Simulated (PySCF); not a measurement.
Gas-phase reaction: InH + 2 Cl ⇌ InHCl₂

Computed with PySCF (xtb for GFN2) and rigid-rotor harmonic-oscillator thermochemistry at 1 bar. † marks an energy on the PBE0/def2-TZVP geometry and frequencies; other levels use their own. MP2 and CCSD(T) freeze the core. Open shells (unrestricted): Cl (multiplicity 2); the rest are closed-shell singlets. GFN2 has no spin-polarisation term. Spin-orbit splitting is ignored; it lowers the true energy and changes the entropy of Cl. In: scalar-relativistic def2 core potential, no spin-orbit coupling. InH, InHCl₂: computed as isolated molecules; such fragments, hydroxides, amides, oligomers or adducts are transient or little studied in the gas. MP2 isn't extrapolated to the basis-set limit. CCSD(T) isn't extrapolated to the basis-set limit.

```
level                ΔH°(298 K), kJ
-------------------  --------------
CCSD(T)/def2-SVP†              -591
CCSD(T)/def2-TZVPP†               …
GFN2-xTB                          …
HF/def2-TZVP†                  -501
MP2/def2-TZVPP†                -665
PBE/def2-SVP                   -646
PBE0/def2-QZVP†                   …
PBE0/def2-SVP†                    …
LDA/def2-TZVP†                 -754
ωB97M-V/def2-TZVP†             -661
```

### Question
Complete the blanks.

### Answer

- CCSD(T)/def2-TZVPP†, ΔH°(298 K), kJ: -628
- GFN2-xTB, ΔH°(298 K), kJ: -597
- PBE0/def2-QZVP†, ΔH°(298 K), kJ: -650
- PBE0/def2-SVP†, ΔH°(298 K), kJ: -639
